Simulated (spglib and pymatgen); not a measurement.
The cell below is in an arbitrary setting: basis, origin, orientation and order of atoms are not standard.

```
Na10NbGaAs6
1.0
    5.04579   -21.10602    -6.91599
   -2.71962    -7.77276     1.63863
   -6.87739     1.87935    -2.49975
As Ga Na Nb
12 2 20 2
Direct
  0.08386   0.31926   0.67792
  0.28016   0.15786   0.39862
  0.58386   0.81926   0.18792
  0.78016   0.65786   0.85982
  0.42696   0.43476   0.51862
  0.73396   0.07816   0.31542
  0.07866   0.06986   0.13442
  0.93116   0.17856   0.58292
  0.92696   0.93476   0.03342
  0.43116   0.67856   0.97752
  0.23396   0.57816   0.85062
  0.57866   0.56986   0.72102
  0.08976   0.02676   0.79912
  0.58976   0.52676   0.07852
  0.41696   0.13056   0.75402
  0.24786   0.82466   0.61662
  0.74656   0.71816   0.43832
  0.76376   0.02996   0.95912
  0.26146   0.92446   0.12452
  0.09716   0.61126   0.92862
  0.91696   0.63056   0.77802
  0.42686   0.94846   0.24862
  0.74786   0.32466   0.57722
  0.59716   0.11126   0.96382
  0.58786   0.88466   0.59452
  0.92686   0.44846   0.30322
  0.76146   0.42446   0.09652
  0.58706   0.29486   0.45722
  0.24656   0.21816   0.75292
  0.92376   0.85876   0.43322
  0.08786   0.38466   0.27932
  0.08706   0.79486   0.41502
  0.42376   0.35876   0.11242
  0.26376   0.52996   0.26652
  0.42716   0.71316   0.64322
  0.92716   0.21316   0.90922
```

**Question.** Reduce this cell to its standard setting and name the space group.

**Answer.** Monoclinic, point group m, Pearson symbol mP36; the primitive cell holds 36 atoms. Sites, in one of the equivalent choices of origin:

Space group Pc (No. 7); a = 8.3963 Å, b = 7.5551 Å, c = 15.9430 Å, α = 90.00°, β = 120.78°, γ = 90.00°

| atom | site | symmetry | x | y | z |
|---|---|---|---|---|---|
| Na | 2a | 1 | 0.0573 | 0.7360 | 0.2447 |
| Na | 2a | 1 | 0.9439 | 0.2303 | 0.2583 |
| Na | 2a | 1 | 0.7533 | 0.2711 | 0.4191 |
| Na | 2a | 1 | 0.2467 | 0.2227 | 0.5793 |
| Na | 2a | 1 | 0.6539 | 0.0896 | 0.5824 |
| Na | 2a | 1 | 0.3439 | 0.4076 | 0.4183 |
| Na | 2a | 1 | 0.6651 | 0.5963 | 0.2424 |
| Na | 2a | 1 | 0.3361 | 0.0927 | 0.2596 |
| Na | 2a | 1 | 0.5798 | 0.2324 | 0.9090 |
| Na | 2a | 1 | 0.4189 | 0.2620 | 0.0892 |
| Nb | 2a | 1 | 0.0117 | 0.3830 | 0.0790 |
| Ga | 2a | 1 | 0.9879 | 0.1103 | 0.9164 |
| As | 2a | 1 | 0.6835 | 0.0176 | 0.7722 |
| As | 2a | 1 | 0.3094 | 0.4806 | 0.2260 |
| As | 2a | 1 | 0.9811 | 0.0527 | 0.0750 |
| As | 2a | 1 | 0.0199 | 0.5433 | 0.4275 |
| As | 2a | 1 | 0.2745 | 0.0050 | 0.4223 |
| As | 2a | 1 | 0.7331 | 0.5074 | 0.0792 |

Structure: Materials Project mp-1221463, relaxed with DFT. (spglib and pymatgen; tolerance 0.01 Å.)
